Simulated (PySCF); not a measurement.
Ligand exchange on a metal centre used in film growth or etching (Ti Br-H). All species are isolated molecules in the gas phase.

Quantity: redistribution energy (mixed species minus the weighted end members), in kcal/mol.

Level 1: B3LYP/6-31G* (LANL2DZ on Ti) // TPSS-D3(BJ)/def2-SVP (PySCF)
Level 2: M06-2X/6-31G* (LANL2DZ on Ti) // TPSS-D3(BJ)/def2-SVP (PySCF)
Level 3: HF/3-21G // TPSS-D3(BJ)/def2-SVP (PySCF)
Level 4: HF/6-31G* (LANL2DZ on Ti) // TPSS-D3(BJ)/def2-SVP (PySCF)

```tsv
species	level 1	level 2	level 3	level 4
2 of 4 Br replaced by H: [Ti(Br)2(H)2]	-6.03	-7.76	[?]	-10.4
1 of 4 Br replaced by H: [Ti(Br)3(H)]	-6.71	[?]	-10.7	-11.8
3 of 4 Br replaced by H: [Ti(Br)(H)3]	-3.28	-4.16	-4.25	[?]
```

Question: Some entries are withheld; supply them.

Answer: 
- 2 of 4 Br replaced by H: [Ti(Br)2(H)2], level 3: -9.12
- 1 of 4 Br replaced by H: [Ti(Br)3(H)], level 2: -8.67
- 3 of 4 Br replaced by H: [Ti(Br)(H)3], level 4: -5.19
